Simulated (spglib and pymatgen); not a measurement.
Space group I4/mmm (No. 139); a = 3.638 Å, b = 3.638 Å, c = 15.423 Å, α = 90.00°, β = 90.00°, γ = 90.00°

```tsv
atom	site	symmetry	x	y	z
Rb	2a	4/mmm	0.0000	0.0000	0.0000
Fe	4d	-4m2	0.0000	0.5000	0.2500
As	4e	4mm	0.0000	0.0000	0.3495
```

Question: Expand the sites to the full conventional cell.

Answer: 10 atoms, in fractional coordinates:

```json
[
 {"atom": "Rb", "x": "0.0000", "y": "0.0000", "z": "0.0000"},
 {"atom": "Rb", "x": "0.5000", "y": "0.5000", "z": "0.5000"},
 {"atom": "Fe", "x": "0.0000", "y": "0.5000", "z": "0.2500"},
 {"atom": "Fe", "x": "0.0000", "y": "0.5000", "z": "0.7500"},
 {"atom": "Fe", "x": "0.5000", "y": "0.0000", "z": "0.2500"},
 {"atom": "Fe", "x": "0.5000", "y": "0.0000", "z": "0.7500"},
 {"atom": "As", "x": "0.0000", "y": "0.0000", "z": "0.3495"},
 {"atom": "As", "x": "0.0000", "y": "0.0000", "z": "0.6505"},
 {"atom": "As", "x": "0.5000", "y": "0.5000", "z": "0.1505"},
 {"atom": "As", "x": "0.5000", "y": "0.5000", "z": "0.8495"}
]
```

Structure: Materials Project mp-975359, relaxed with DFT. By spglib and pymatgen, symprec 0.01 Å.
